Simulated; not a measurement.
Molecule: SiF, net charge 0, doublet state. SMILES: F[Si]
Geometry: optimised at B3LYP-D3(BJ)/def2-TZVP.

Computed values are from the program. Cores are frozen in the correlated levels unless marked. Open shells are spin-unrestricted. No spin-orbit coupling. Non-relativistic. Basis-set limits of correlation are two-point, X^-3; Hartree-Fock from the larger set (for Q and 5 zeta extrapolated as (X+1)exp(-9√X)).

The atomisation energy De is 595.0 kJ/mol at CCSD(T)/CBS(cc-pV(Q+d)Z,cc-pV(5+d)Z). The vertical ionisation energy (to the singlet) comes out as 7.50 eV at CCSD(T)/CBS(aug-cc-pV(T+d)Z,aug-cc-pV(Q+d)Z), the vertical electron affinity (to the triplet; negative means unbound) is 0.82 eV at CCSD(T)/CBS(aug-cc-pV(T+d)Z,aug-cc-pV(Q+d)Z) and the total energy is -388.8362 Eh at CCSD(T)/CBS(cc-pV(Q+d)Z,cc-pV(5+d)Z). The dipole moment is 0.97 D at CCSD(T)/aug-cc-pV(D+d)Z and the T1 diagnostic comes out as 0.019 at CCSD/cc-pV(5+d)Z.
